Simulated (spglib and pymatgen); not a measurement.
```
CELL_PARAMETERS angstrom
      8.59197     0.00000     0.00000
      0.00000     2.70985     4.71222
      0.00000    -2.70985     4.71222
ATOMIC_POSITIONS crystal
  Tb 0.18563 0.66680 0.66680
  Tb 0.81437 0.66680 0.66680
  Tb 0.30106 0.33695 0.33695
  Tb 0.69894 0.33695 0.33695
  Al 0.00000 0.16274 0.16274
  Al 0.50000 0.32543 0.83753
  Al 0.50000 0.83753 0.32543
  Al 0.50000 0.83649 0.83649
  Fe 0.23780 0.99351 0.99351
  Fe 0.76220 0.99351 0.99351
  Fe 0.00000 0.67662 0.16654
  Fe 0.00000 0.16654 0.67662
```

Q: Give it as an XYZ file.

A: 
```xyz
12
Lattice="8.5920 0.0000 0.0000 0.0000 2.7098 4.7122 0.0000 -2.7098 4.7122" Properties=species:S:1:pos:R:3 pbc="T T T"
Tb     1.5949     0.0000     6.2842
Tb     6.9970     0.0000     6.2842
Tb     2.5867     0.0000     3.1756
Tb     6.0053     0.0000     3.1756
Al     0.0000     0.0000     1.5337
Al     4.2960    -1.3877     5.4801
Al     4.2960     1.3877     5.4801
Al     4.2960     0.0000     7.8834
Fe     2.0432     0.0000     9.3633
Fe     6.5488     0.0000     9.3633
Fe     0.0000     1.3822     3.9732
Fe     0.0000    -1.3822     3.9732
```

The structure is the DFT-relaxed one (GGA, GGA+U or r2SCAN) of Materials Project entry mp-1217598. (spglib and pymatgen; tolerance 0.01 Å.)
